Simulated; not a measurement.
The lowest singlet and triplet of C8H8 (SMILES C=c1ccc(=C)cc1); geometries from B3LYP-D3(BJ)/def2-TZVP, each state relaxed from the structure named, with no frequency check.
Singlet (charge 0, multiplicity 1):
```xyz
16

C     -2.74929    -0.10697     0.45188
C     -1.42028    -0.05526     0.23344
C     -0.50421    -1.01321     0.83422
C      0.81951    -0.96171     0.61665
C      1.42028     0.05526    -0.23344
C      2.74929     0.10697    -0.45188
C      0.50421     1.01321    -0.83422
C     -0.81951     0.96171    -0.61665
H     -3.18637    -0.86712     1.08567
H     -3.42220     0.60999     0.00052
H     -0.92555    -1.78120     1.47181
H      1.47937    -1.68762     1.07654
H      3.18637     0.86712    -1.08567
H      3.42220    -0.60999    -0.00052
H      0.92555     1.78120    -1.47181
H     -1.47937     1.68762    -1.07654
```
Triplet (charge 0, multiplicity 3):
```tsv
atom	x (Å)	y (Å)	z (Å)
C	-2.8159	-0.1097	0.4629
C	-1.4033	-0.0547	0.2307
C	-0.5286	-0.9883	0.8187
C	0.8359	-0.9352	0.5944
C	1.4033	0.0547	-0.2307
C	2.8159	0.1097	-0.4629
C	0.5286	0.9883	-0.8187
C	-0.8359	0.9352	-0.5944
H	-3.2437	-0.8724	1.0974
H	-3.4805	0.6104	0.0081
H	-0.9372	-1.7611	1.4582
H	1.4847	-1.6668	1.0600
H	3.2437	0.8724	-1.0974
H	3.4805	-0.6104	-0.0081
H	0.9372	1.7611	-1.4582
H	-1.4847	1.6668	-1.0600
```

A positive gap puts the triplet lower; no zero-point energy. R- takes a restricted singlet. U- takes an unrestricted singlet (broken symmetry where lower, unprojected). The triplet is unrestricted in single-reference levels. Active spaces average the two states.

Correlated levels freeze the cores.

Codes used: unnamed code (Gaussian orbitals).

```
level                                    gap E(singlet) − E(triplet), adiabatic (kcal/mol)
---------------------------------------  -------------------------------------------------
R-HF/cc-pVDZ                                                                        -12.20
U-SVWN5/def2-TZVPP                                                                  -38.94
R-PBE/def2-TZVPP                                                                    -33.32
U-PBE/def2-TZVPP                                                                    -33.32
R-wB97M-V/def2-TZVPP                                                                -34.17
U-wB97M-V/def2-TZVPP                                                                -34.17
U-B2PLYP/def2-TZVPP (spin-contaminated)                                                ___
R-CCSD/cc-pVDZ                                                                      -34.63
SC-NEVPT2 on SA-CASSCF(8,8)/cc-pVDZ                                                    ___
```

**Question.** What belongs in the gaps?

**Answer.** 
- U-B2PLYP/def2-TZVPP (spin-contaminated), gap E(singlet) − E(triplet), adiabatic (kcal/mol): -30.99
- SC-NEVPT2 on SA-CASSCF(8,8)/cc-pVDZ, gap E(singlet) − E(triplet), adiabatic (kcal/mol): -35.35

Doubts at one or more of the structures used: a restricted determinant that unrestricted orbitals would lower (R-HF/cc-pVDZ, R-CCSD/cc-pVDZ); a spin-contaminated determinant (R-HF/cc-pVDZ, R-CCSD/cc-pVDZ).

The program is a first-principles code.
